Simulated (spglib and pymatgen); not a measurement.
**PrNiAs in P6₃/mmc**

Space group P6₃/mmc (No. 194); a = b = 4.117 Å, c = 16.347 Å, α = β = 90.00°, γ = 120.00°

```
atom  site  symmetry       x       y       z
----  ----  --------  ------  ------  ------
Pr      2b      -6m2  0.0000  0.0000  0.2500
Pr      2a      -3m.  0.0000  0.0000  0.0000
Ni      4f       3m.  0.3333  0.6667  0.1259
As      4f       3m.  0.6667  0.3333  0.1241
```

### Question
What layers does a cut along (100) meet, and what is the surface unit cell?

### Answer
Surface mesh 4.117 Å × 16.347 Å, angle 90.0°, area 67.30 Å². The stacking repeats (up to a lateral shift) every 3.565 Å. Layers (atoms within 0.1 Å grouped), per mesh:

```csv
layer,height (Å),atoms,gap to next (Å)
1,0.00,As2 Ni2,1.19
2,1.19,As2 Ni2,1.19
3,2.38,Pr4,1.19
```

Structure: Materials Project mp-1209365, relaxed with DFT. Worked out with spglib and pymatgen to 0.01 Å.
